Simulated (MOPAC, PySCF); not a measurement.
C2H3NO2, SMILES `NC(O)=C=O` (H–N–C–O torsion -97°, N–C–O–H torsion -65°), neutral singlet in the gas phase. 

Cartesian coordinates (Å):
SMILES: NC(O)=C=O
```xyz
8

N      1.0927    -0.2772    -0.2708
C     -0.2403    -0.1088     0.1156
O     -1.0682    -1.2027     0.2424
C     -0.7089     1.0817     0.4341
O     -1.0743     2.1513     0.7108
H      1.7814    -0.3014     0.4669
H      1.4017     0.2529    -1.0690
H     -1.1841    -1.5958    -0.6300
```
Charge 0, multiplicity 1.

All levels are single points at this geometry (PBE0-D4/def2-TZVP); Pople sets use spherical d functions. Orbital energies aren't observables, and empty levels follow the basis.

AM1 in MOPAC gives dipole (D) = 1.91.

Estimate the dipole (D) from each of these levels: PBE0-D4/def2-TZVP in PySCF; SVWN5/6-31G* in PySCF; HF/3-21G in PySCF; PM3 in MOPAC; PM6 in MOPAC.


```
level                       dipole (D)
--------------------------  ----------
PBE0-D4/def2-TZVP in PySCF        2.58
SVWN5/6-31G* in PySCF             2.74
HF/3-21G in PySCF                 2.83
PM3 in MOPAC                      1.68
PM6 in MOPAC                      2.25
```
